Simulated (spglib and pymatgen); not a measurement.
Space group P2₁/c (No. 14); a = 6.5097 Å, b = 11.8616 Å, c = 6.3371 Å, α = 90.00°, β = 90.60°, γ = 90.00°

```
atom  site  symmetry       x       y       z
----  ----  --------  ------  ------  ------
Cr      4e         1  0.1424  0.6134  0.0057
Cr      4e         1  0.4678  0.3949  0.3478
P       4e         1  0.3575  0.1271  0.3657
Br      4e         1  0.1281  0.8338  0.0101
O       4e         1  0.3097  0.2489  0.3179
O       4e         1  0.4179  0.0605  0.1623
O       4e         1  0.1670  0.0656  0.4675
O       4e         1  0.5408  0.3832  0.0290
```

Do the factor-group analysis of the Γ-point phonons.

Point group 2/m, 32 atoms in the primitive cell, 96 modes. Γ = 24Ag + 24Bg + 24Au + 24Bu. Acoustic: Au + 2Bu. IR active: 23Au + 22Bu. Raman active: 24Ag + 24Bg. Silent: none. (Labels as in phonopy's character tables, standard setting.)

Which tensor components does the point group allow?


- Point group: 2/m
- Centre of inversion: yes
- Chiral (Sohncke) group: no
- Spontaneous polarisation: forbidden
- Dielectric tensor: 4 independent; non-zero ε11, ε22, ε33, ε13
- Piezoelectric tensor: all zero
- Elastic tensor: 13 independent; non-zero C11, C12, C13, C15, C22, C23, C25, C33, C35, C44, C46, C55, C66

(Cartesian frame: b along y, a along x; Voigt indices.)

Coordinates from mp-556473 of the Materials Project (computed, not measured). By spglib and pymatgen, symprec 0.01 Å.
